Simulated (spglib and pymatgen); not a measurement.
## Pr$_{5}$Ge$_{3}$C in P6₃/mcm

Space group P6₃/mcm (No. 193); a = b = 8.9175 Å, c = 6.8576 Å, α = β = 90.00°, γ = 120.00°

```
atom  site  symmetry       x       y       z
----  ----  --------  ------  ------  ------
Pr      4d       3.2  0.3333  0.6667  0.0000
Pr      6g       m2m  0.2223  0.2223  0.2500
Ge      6g       m2m  0.5903  0.5903  0.2500
C       2b      -3.m  0.0000  0.0000  0.0000
```

The cell is strained by -2 % along [110]; perpendicular directions and fractional coordinates are kept.

Question: Which space group has the crystal after this change?

Answer: Orthorhombic, point group mmm (order 8, from 24), Pearson symbol oS36. (No energy is implied.) Sites in one of the equivalent settings:

Space group Cmcm (No. 63); a = 15.4456 Å, b = 8.7392 Å, c = 6.8576 Å, α = 90.00°, β = 90.00°, γ = 90.00°

```tsv
atom	site	symmetry	x	y	z
Pr	8e	2..	0.3333	0.0000	0.0000
Pr	8g	..m	0.1112	0.1111	0.2500
Pr	4c	m2m	0.0000	0.2223	0.7500
Ge	8g	..m	0.2952	0.2952	0.2500
Ge	4c	m2m	0.0000	0.4097	0.2500
C	4a	2/m..	0.0000	0.0000	0.0000
```

The structure is the DFT-relaxed one (GGA, GGA+U or r2SCAN) of Materials Project entry mp-1105708. Worked out with spglib and pymatgen to 0.01 Å.
